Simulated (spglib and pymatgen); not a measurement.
YIn in P4/mmm

Space group P4/mmm (No. 123); a = b = 3.5424 Å, c = 4.1950 Å, α = β = γ = 90.00°

```tsv
atom	site	symmetry	x	y	z
Y	1a	4/mmm	0.0000	0.0000	0.0000
In	1d	4/mmm	0.5000	0.5000	0.5000
```

All In atoms are moved by 0.15 Å along [010], the rest is kept.

Q: What space group results, and how do the sites split?

A: Orthorhombic, point group mm2 (order 4, from 16), Pearson symbol oP2. Geometry alone; nothing is said of energy. Sites in one of the equivalent settings:

Space group Pmm2 (No. 25); a = c = 3.5424 Å, b = 4.1950 Å, α = β = γ = 90.00°

```json
[
 {"atom": "Y", "site": "1a", "symmetry": "mm2", "x": "0.0000", "y": "0.0000", "z": "0.0000"},
 {"atom": "In", "site": "1d", "symmetry": "mm2", "x": "0.5000", "y": "0.5000", "z": "0.4577"}
]
```

The structure is the DFT-relaxed one (GGA, GGA+U or r2SCAN) of Materials Project entry mp-1215997. (spglib and pymatgen; tolerance 0.01 Å.)
